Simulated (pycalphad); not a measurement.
Source of the numbers: pycalphad with the COST 507 light-alloy database (1999); pressure 1 atm. No gas phase is included, though pure Mg would boil below 1650 K. The data set is of 1999 and partly superseded. Diffusion is slow at the low end, where real alloys seldom reach equilibrium.

### Question
How does the equilibrium phase assembly of Al-6.211Mg-2.909Mn (wt.%) change on cooling from 1650 K to 350 K?

### Answer
```csv
T (K),phases above,phases below
971.2,liquid,AL4MN + liquid
954.2,AL4MN + liquid,AL4MN + AL6MN + liquid
954.2,AL4MN + AL6MN + liquid,AL6MN + liquid
897.4,AL6MN + liquid,AL6MN + fcc + liquid
821.7,AL6MN + fcc + liquid,AL6MN + fcc
575.9,AL6MN + fcc,AL6MN + ALMG_BETA + fcc
441 ± 1,AL6MN + ALMG_BETA + fcc,AL12MN + ALMG_BETA + fcc
```
Changes were sought between steps of 25 K, so a narrower field can be missed.

Database names, with the compositions (at.%) that they take in these runs: AL6MN: Al 86 Mn 14; ALMG_BETA: Al 61 Mg 39; AL12MN: Al 92 Mn 8.
